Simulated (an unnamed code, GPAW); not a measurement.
# 1T-CaClBr monolayer in an electric field

Aim: the dipole that a field along the normal induces in 1T-CaClBr monolayer.

Main program and level: GPAW 26.7.0 and the unnamed code; unnamed-code plane waves; layer without images along its normal, relaxation of atoms and in-plane cell, in the first sound run; inputs show where later runs differ.

This is a report of a sequence of runs, with most program output left out.

## Step 1: Set-up

The cell holds 3 atoms: 1 Br, 1 Ca and 1 Cl. Its edges and angles: a = 4.016 Å, b = 4.016 Å, c = 19.135 Å, α = 90.0°, β = 90.0°, γ = 120.0°. Vacuum lies along c.

## Step 2: Relaxation

Forces are removed first; all later runs use this geometry.

Input file input.yaml:

```yaml
crystal:
  lattice:
    - [4.016226, 0.0, 0.0]
    - [-2.008113, 3.4781537433, 0.0]
    - [0.0, 0.0, 19.1347903352]
  atoms:
    - { symbol: Br, position: [0.6666666667, 0.3333333333, 0.4180866296] }
    - { symbol: Ca, position: [0.0, 0.0, 0.5084083044] }
    - { symbol: Cl, position: [0.3333333333, 0.6666666667, 0.5819133704] }
  periodic: [true, true, false]
kpoints:
  mp_grid: { grid: [9, 9, 1] }
hamiltonian:
  xc: pbe
scf:
  occupations: { method: fermi_dirac, width: 0.05 }
relax:
  f_tol: 0.01
  max_steps: 90
  cell: {}
```

Started as:

```sh
> dft run input.yaml --threads 4 --pin off --max-ram 8192MiB --backend cpu --events-out ev --progress --plain --runs-dir out
```

Elapsed: 7.7 s, on 4 threads of Intel Xeon 6975P-C (Granite Rapids), shared host; peak memory 0.74 GiB; 25 s of CPU time.

The steps of the relaxation:

```tsv
step	energy less that of the first step (eV)	largest force component (eV/Å)	volume (Å³)
1	0.0000	0.3423	420.04
2	-0.0457	0.1723	436.93
3	-0.0641	0.1062	453.96
4	-0.0655	0.0922	461.71
5	-0.0670	0.0051	460.66
6*	-0.0673	0.0052	460.66
```

Relaxation steps marked * repeat the geometry before them on a plane-wave basis chosen anew for their cell, so energy and pressure can jump there.

The run keeps the 6 symmetry operations that it works with, so distortions that break them were not tested.

```tsv
cell as run	before	after	change
a (Å)	4.016	4.206	+4.7 %
b (Å)	4.016	4.206	+4.7 %
```

The atoms that moved most (Å, along periodic axes as changes of fractional coordinates times the final cell, across vacuum about the mean position):

```tsv
atom	dx	dy	dz	length
Br1	0.000	0.000	0.099	0.099
Cl3	0.000	0.000	-0.075	0.075
Ca2	0.000	0.000	-0.024	0.024
```

The relaxed structure:

```xyz
3
Lattice="4.2059 0.0000 0.0000 -2.1030 3.6424 0.0000 0.0000 0.0000 30.0696" Properties=species:S:1:pos:R:3
Br    2.1030    1.2141    8.0985
Ca    0.0000    0.0000    9.7048
Cl    0.0000    2.4283   11.0598
```

This step gave:

- free energy: -5686.2356 eV
- gap by band count: 5.222 eV
- symmetry operations: 6

The relaxation lowered the energy of the cell by 0.0673 eV.

## Step 3: The slab's potential

With the geometry fixed, the planar mean of the potential gives the vacuum level on each side.

This step: GPAW, PAW setups; slab in vacuum (GPAW 26.7.0).

The cell differs from the one that the last finished run ended in (c 30.070 → 18.961 Å).

Input file run.py:

```python
import json
import numpy as np
from ase import Atoms
from gpaw import GPAW, PW

slab = Atoms(
    ['Br', 'Ca', 'Cl'],
    positions=[
        [2.10297, 1.21415, 8.00000],
        [-0.00000, 0.00000, 9.60620],
        [0.00000, 2.42830, 10.96123]],
    cell=[[4.20593, 0.0, 0.0], [-2.10297, 3.64244, 0.0], [0.0, 0.0, 18.9612]],
    pbc=[True, True, False])

slab.calc = GPAW(mode=PW(400), xc='PBE', kpts={'size': (9, 9, 1), 'gamma': True},
                 occupations={'name': 'fermi-dirac', 'width': 0.05}, nbands='160%',
                 convergence={'density': 1e-05}, maxiter=200,
                 poissonsolver={'dipolelayer': 'xy'},
                 symmetry={'tolerance': 1e-3}, txt='slab.txt')
result = {}
energy = slab.get_potential_energy()
fermi = slab.calc.get_fermi_level()
v = slab.calc.get_electrostatic_potential().mean((0, 1)) - fermi
n = slab.calc.get_pseudo_density().mean((0, 1))
L = slab.cell[2, 2]
z = np.arange(len(v)) * L / len(v)
low, high = slab.positions[:, 2].min(), slab.positions[:, 2].max()
below, above = np.interp([low - 5.8, high + 5.8], z, v)
slopes = [np.interp(x, z, np.gradient(v, z)) for x in (low - 5.8, high + 5.8)]
eps = np.array([[slab.calc.get_eigenvalues(k, s) for k in range(len(slab.calc.get_ibz_k_points()))]
                for s in range(slab.calc.get_number_of_spins())]) - fermi
top, bottom = eps[eps < 0].max(), eps[eps > 0].min()
dipole = slab.get_dipole_moment()[2]
print(f'energy {energy:.4f} eV, Fermi level {fermi:.4f} eV, dipole {dipole:.5f} e A')
print(f'potential 5.8 A off the faces, from the Fermi level: lower {below:.4f} eV, upper {above:.4f} eV')
print(f'slope of the potential there: lower {slopes[0]:.5f}, upper {slopes[1]:.5f} eV/A')
print(f'nearest levels on the mesh: {top:.4f} and {bottom:.4f} eV')
print('magnetic moment', round(slab.get_magnetic_moment(), 3))
result.update(energy=energy, fermi=fermi, dipole=dipole, below=below, above=above, slopes=slopes, edges=[top, bottom],
              z=z.tolist(), v=v.tolist(), n=n.tolist(), positions=slab.positions.tolist(),
              forces=slab.get_forces(apply_constraint=False).tolist(), moments=slab.get_magnetic_moments().tolist())
json.dump(result, open('result.json', 'w'))
```

Started as:

```sh
> OMP_NUM_THREADS=1 OPENBLAS_NUM_THREADS=1 python run.py
```

This step gave:

```
dipole along the normal                    : 0.02429 e·Å
levels nearest the Fermi level on the mesh : -2.650, 2.570 eV from the Fermi level
upper work function                        : 4.866 eV
lower work function                        : 5.153 eV
upper ionisation energy                    : 7.517 eV
```

The electrostatic potential energy of an electron (without an applied field's), less the Fermi level, planar mean by z:

z (Å), electrostatic potential energy of an electron (without an applied field's), less the Fermi level, planar mean (eV) and a bar from the least value:
```
      0.0        5.0 ##############################
      0.5        5.2 ##############################
      1.0        5.2 ##############################
      1.5        5.2 ##############################
      2.0        5.2 ##############################
      2.5        5.2 ##############################
      3.0        5.2 ##############################
      3.5        5.2 ##############################
      4.0        5.2 ##############################
      4.5        5.2 ##############################
      5.0        5.2 ##############################
      5.5        5.1 ##############################
      6.0        5.1 ##############################
      6.5        4.8 #############################
      7.0        3.6 ###########################
      7.5       -1.8 ################
      8.0       -9.6 #
      8.5       -4.3 ###########
      9.0       -3.3 #############
      9.5       -9.0 ##
     10.0       -5.9 ########
     10.5       -4.8 ##########
     11.0       -9.9 
     11.5       -0.2 ###################
     12.0        3.9 ###########################
     12.5        4.7 #############################
     13.0        4.8 #############################
     13.5        4.9 #############################
     14.0        4.9 #############################
     14.5        4.9 #############################
     15.0        4.9 #############################
     15.5        4.9 #############################
     16.0        4.9 #############################
     16.5        4.9 #############################
     17.0        4.9 #############################
     17.5        4.9 #############################
     18.0        4.9 #############################
     18.5        4.9 #############################
```

Pseudo valence density, planar mean against z:

```tsv
z (Å)	pseudo valence density, planar mean (e/Å³)
4	5.6e-6
5	1.5e-4
6	0.00383
7	0.0873
8	0.257
9	0.276
10	0.421
11	0.304
12	0.0609
13	0.00229
14	8.7e-5
15	4.0e-6
```

The layer is gapped, so the Fermi level lies somewhere inside the gap, set by smearing and numerics, and these work functions are no property of the material; the band edges below the vacuum level are. The potential is flat to 1.6e-5 eV/Å where it is read, so the vacuum is wide enough. The geometry is the other program's minimum; here the largest force on a free atom is 0.022 eV/Å.

## Step 4: In a field

A uniform field along the normal polarises the slab; the atoms stay fixed, so this is the electronic response alone.

Edit run.py of step 3 so:

```diff
@@ -4,2 +4,3 @@
 from gpaw import GPAW, PW
+from gpaw.external import ConstantElectricField
 
@@ -18,2 +19,3 @@
                  poissonsolver={'dipolelayer': 'xy'},
+                 external=ConstantElectricField(-0.2, [0, 0, 1]),
                  symmetry={'tolerance': 1e-3}, txt='slab.txt')
```

This step gave:

- dipole along the normal: -0.04173 e·Å
- levels nearest the Fermi level on the mesh: -2.261, 2.896 eV from the Fermi level
- potential below the slab, the applied field's own ramp left out: 5.078 eV from the Fermi level
- potential above the slab, the applied field's own ramp left out: 5.571 eV from the Fermi level

Table of electrostatic potential energy of an electron (without an applied field's), less the Fermi level, planar mean by z:

```tsv
z (Å)	electrostatic potential energy of an electron (without an applied field's), less the Fermi level, planar mean (eV)
0.0	5.32
0.5	5.08
1.0	5.08
1.5	5.08
2.0	5.08
2.5	5.08
3.0	5.08
3.5	5.08
4.0	5.08
4.5	5.08
5.0	5.08
5.5	5.07
6.0	5.02
6.5	4.77
7.0	3.54
7.5	-1.80
8.0	-9.50
8.5	-4.09
9.0	-2.99
9.5	-8.64
10.0	-5.53
10.5	-4.35
11.0	-9.39
11.5	0.403
12.0	4.54
12.5	5.37
13.0	5.53
13.5	5.56
14.0	5.57
14.5	5.57
15.0	5.57
15.5	5.57
16.0	5.57
16.5	5.57
17.0	5.57
17.5	5.57
18.0	5.57
18.5	5.57
```

Force by atom:

```tsv
atom	x (eV/Å)	y (eV/Å)	z (eV/Å)	size
Br1	0.000	0.000	0.037	0.037
Ca2	0.000	0.000	-0.125	0.125
Cl3	0.000	0.000	0.088	0.088
```

The dipole is now -0.0417 e Å, against 0.024 in the run without a field.

## Step 5: Field on

Edit run.py of step 4 so:

```diff
@@ -19,3 +19,3 @@
                  poissonsolver={'dipolelayer': 'xy'},
-                 external=ConstantElectricField(-0.2, [0, 0, 1]),
+                 external=ConstantElectricField(-0.1, [0, 0, 1]),
                  symmetry={'tolerance': 1e-3}, txt='slab.txt')
```

This step gave:

| Quantity | Value |
| --- | --- |
| dipole along the normal | -0.008742 e·Å |
| levels nearest the Fermi level on the mesh | -2.269, 2.920 eV from the Fermi level |
| potential below the slab, the applied field's own ramp left out | 5.302 eV from the Fermi level |
| potential above the slab, the applied field's own ramp left out | 5.405 eV from the Fermi level |

The electrostatic potential energy of an electron (without an applied field's), less the Fermi level, planar mean by z:

```tsv
z (Å)	electrostatic potential energy of an electron (without an applied field's), less the Fermi level, planar mean (eV)
0.0	5.35
0.5	5.30
1.0	5.30
1.5	5.30
2.0	5.30
2.5	5.30
3.0	5.30
3.5	5.30
4.0	5.30
4.5	5.30
5.0	5.30
5.5	5.29
6.0	5.24
6.5	4.99
7.0	3.74
7.5	-1.63
8.0	-9.37
8.5	-4.00
9.0	-2.94
9.5	-8.62
10.0	-5.55
10.5	-4.40
11.0	-9.48
11.5	0.279
12.0	4.39
12.5	5.21
13.0	5.37
13.5	5.40
14.0	5.40
14.5	5.40
15.0	5.40
15.5	5.40
16.0	5.40
16.5	5.40
17.0	5.40
17.5	5.40
18.0	5.40
18.5	5.40
```

Force by atom:

```tsv
atom	x (eV/Å)	y (eV/Å)	z (eV/Å)	size
Br1	0.0000	0.0000	0.0109	0.0109
Ca2	0.0000	0.0000	-0.0652	0.0652
Cl3	0.0000	0.0000	0.0550	0.0550
```

The dipole is now -0.00874 e Å, against 0.024 in the run without a field.

## Step 6: In a field

Edit run.py of step 5 so:

```diff
@@ -19,3 +19,3 @@
                  poissonsolver={'dipolelayer': 'xy'},
-                 external=ConstantElectricField(-0.1, [0, 0, 1]),
+                 external=ConstantElectricField(-0.05, [0, 0, 1]),
                  symmetry={'tolerance': 1e-3}, txt='slab.txt')
```

The electrostatic potential energy of an electron (without an applied field's), less the Fermi level, planar mean by z:

```tsv
z (Å)	electrostatic potential energy of an electron (without an applied field's), less the Fermi level, planar mean (eV)
0.0	5.37
0.5	5.42
1.0	5.42
1.5	5.42
2.0	5.42
2.5	5.42
3.0	5.42
3.5	5.42
4.0	5.42
4.5	5.42
5.0	5.42
5.5	5.41
6.0	5.36
6.5	5.10
7.0	3.84
7.5	-1.54
8.0	-9.30
8.5	-3.95
9.0	-2.91
9.5	-8.61
10.0	-5.55
10.5	-4.42
11.0	-9.52
11.5	0.222
12.0	4.32
12.5	5.13
13.0	5.29
13.5	5.32
14.0	5.33
14.5	5.33
15.0	5.33
15.5	5.33
16.0	5.33
16.5	5.33
17.0	5.33
17.5	5.33
18.0	5.33
18.5	5.33
```

## Step 7: In a field

Edit run.py of step 6 so:

```diff
@@ -19,3 +19,3 @@
                  poissonsolver={'dipolelayer': 'xy'},
-                 external=ConstantElectricField(-0.05, [0, 0, 1]),
+                 external=ConstantElectricField(0.05, [0, 0, 1]),
                  symmetry={'tolerance': 1e-3}, txt='slab.txt')
```

## Step 8: In a field

Edit run.py of step 7 so:

```diff
@@ -19,3 +19,3 @@
                  poissonsolver={'dipolelayer': 'xy'},
-                 external=ConstantElectricField(0.05, [0, 0, 1]),
+                 external=ConstantElectricField(0.1, [0, 0, 1]),
                  symmetry={'tolerance': 1e-3}, txt='slab.txt')
```

Table of electrostatic potential energy of an electron (without an applied field's), less the Fermi level, planar mean by z:

```tsv
z (Å)	electrostatic potential energy of an electron (without an applied field's), less the Fermi level, planar mean (eV)
0	5.46
1	5.79
2	5.79
3	5.79
4	5.79
5	5.79
6	5.73
7	4.18
8	-9.06
9	-2.79
10	-5.54
11	-9.62
12	4.14
13	5.08
14	5.12
15	5.12
16	5.12
17	5.12
18	5.12
```

The dipole is now 0.0572 e Å, against 0.024 in the run without a field.

## Step 9: Field on

Edit run.py of step 8 so:

```diff
@@ -19,3 +19,3 @@
                  poissonsolver={'dipolelayer': 'xy'},
-                 external=ConstantElectricField(0.1, [0, 0, 1]),
+                 external=ConstantElectricField(0.2, [0, 0, 1]),
                  symmetry={'tolerance': 1e-3}, txt='slab.txt')
```

Table of electrostatic potential energy of an electron (without an applied field's), less the Fermi level, planar mean by z:

```tsv
z (Å)	electrostatic potential energy of an electron (without an applied field's), less the Fermi level, planar mean (eV)
0	5.53
1	6.06
2	6.06
3	6.06
4	6.06
5	6.06
6	5.99
7	4.42
8	-8.89
9	-2.70
10	-5.52
11	-9.67
12	4.03
13	4.96
14	4.99
15	4.99
16	4.99
17	4.99
18	4.99
```

The dipole is now 0.0902 e Å, against 0.024 in the run without a field.

## Step 10: Field on

Edit run.py of step 9 so:

```diff
@@ -19,3 +19,3 @@
                  poissonsolver={'dipolelayer': 'xy'},
-                 external=ConstantElectricField(0.2, [0, 0, 1]),
+                 external=ConstantElectricField(0.3, [0, 0, 1]),
                  symmetry={'tolerance': 1e-3}, txt='slab.txt')
```

Electrostatic potential energy of an electron (without an applied field's), less the Fermi level, planar mean against z:

z (Å), electrostatic potential energy of an electron (without an applied field's), less the Fermi level, planar mean (eV) and a bar from the least value:
```
        0        5.6 #############################
        1        6.3 ##############################
        2        6.3 ##############################
        3        6.3 ##############################
        4        6.3 ##############################
        5        6.3 ##############################
        6        6.3 ##############################
        7        4.7 ###########################
        8       -8.7 ##
        9       -2.6 #############
       10       -5.5 ########
       11       -9.7 
       12        3.9 ##########################
       13        4.8 ###########################
       14        4.9 ###########################
       15        4.9 ###########################
       16        4.9 ###########################
       17        4.9 ###########################
       18        4.9 ###########################
```

The dipole is now 0.123 e Å, against 0.024 in the run without a field.

## Step 11: The series

The members are put on one axis.

This step: induced dipole against applied field (GPAW 26.7.0).

The dipole along the normal by field:

```tsv
field (V/Å)	dipole along the normal (e·Å)
-0.200	-0.0417
-0.100	-0.00874
-0.050	0.00775
0.000	0.0243
0.050	0.0407
0.100	0.0572
0.200	0.0902
0.300	0.123
```

## Step 12: Outcome

```yaml
work_function_upper_and_lower_face_fermi_level_placed_in_the_gap_by_the_smearing: 4.866 and 5.153 eV
ionisation_energy_from_the_upper_face_highest_filled_level_on_the_mesh: 7.52 eV
electron_affinity_from_the_upper_face_lowest_empty_kohn_sham_level_on_the_mesh: 2.30 eV
dipole_along_the_normal: 0.0243 e Å
induced_dipole_per_field: 0.330 e Å per V/Å
out_of_plane_polarisability_per_area_alpha_eps_0_a: 3.90 Å
```

**Reading.** The field induces 0.330 e Å per V/Å, a polarisable thickness α/(ε0 A) of 3.90 Å beside 2.96 Å between the outermost nuclei. A perfect conductor would give the distance between its two image planes; a dielectric of thickness t gives t(1 - 1/ε). The two faces differ by 0.29 eV, the step that the slab's dipole makes (e p/(ε0 A) gives 0.29 eV), so the dipole layer is needed. The levels nearest the Fermi level on the mesh lie 5.22 eV apart, so the slab is gapped there: the smearing puts the Fermi level inside the gap, and from either face the ionisation energy is the work function plus 2.7 eV. Both are Kohn-Sham levels on the mesh, and semilocal gaps are too small, so the affinity tends to come out too large and the ionisation energy too small. The induced dipole is linear in the field over this range. The starting lattice was a guess from atomic radii; the relaxation moved it by 5 %. The layer's cell and atoms come from the relaxation; spin-orbit coupling and temperature are left out.

[Logs are printed without paths, hosts, clocks, repeated set-up lines and the standing remarks that a program may print on its own settings, such as how far it seeks lower states.]

[Hosts, paths, dates, database ids (printed as entryN), source tags and the programs' standing remarks are cut or masked in the printed files.]
